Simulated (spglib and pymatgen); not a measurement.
```cif
data_In6Mg6Na6O72S18
_chemical_formula_sum 'Na6 Mg6 In6 S18 O72'
_space_group_name_H-M_alt 'R3c :H'
_space_group_IT_number 161
_space_group_name_Hall 'R 3 -2"c'
_cell_length_a 8.76596
_cell_length_b 8.76596
_cell_length_c 23.14475
_cell_angle_alpha 90.000
_cell_angle_beta 90.000
_cell_angle_gamma 120.000
loop_
_atom_site_label
_atom_site_type_symbol
_atom_site_symmetry_multiplicity
_atom_site_Wyckoff_symbol
_atom_site_fract_x
_atom_site_fract_y
_atom_site_fract_z
_atom_site_occupancy
Na1 Na 6 a 0.00000 0.00000 0.00210 1
Mg1 Mg 6 a 0.00000 0.00000 0.14870 1
In1 In 6 a 0.00000 0.00000 0.34960 1
S1 S 18 b 0.37113 0.04127 0.08227 1
O1 O 18 b 0.18477 0.21013 0.19783 1
O2 O 18 b 0.22023 0.18977 0.30277 1
O3 O 18 b 0.19590 0.02400 0.08950 1
O4 O 18 b 0.02020 0.19530 0.41100 1
```

Question: Decompose the zone-centre vibrations into irreducible representations and say which are IR or Raman active.

Answer: Point group 3m, 36 atoms in the primitive cell, 108 modes. Γ = 18A1 + 18A2 + 36E. Acoustic: A1 + E. IR active: 17A1 + 35E. Raman active: 17A1 + 35E. Silent: 18A2. (Labels as in phonopy's character tables, standard setting.)

Question: State what symmetry allows for the dielectric, piezoelectric and elastic tensors.

Answer: 
* **Point group**: 3m
* **Centre of inversion**: no
* **Chiral (Sohncke) group**: no
* **Spontaneous polarisation**: allowed, components z
* **Dielectric tensor**: 2 independent; non-zero ε11, ε22, ε33
* **Piezoelectric tensor**: 4 independent; non-zero d15, d16, d21, d22, d24, d31, d32, d33
* **Elastic tensor**: 6 independent; non-zero C11, C12, C13, C14, C22, C23, C24, C33, C44, C55, C56, C66

(Cartesian frame: a along x, b in the xy plane; Voigt indices.)

The structure is the DFT-relaxed one (GGA, GGA+U or r2SCAN) of Materials Project entry mp-2714294. By spglib and pymatgen, symprec 0.01 Å.
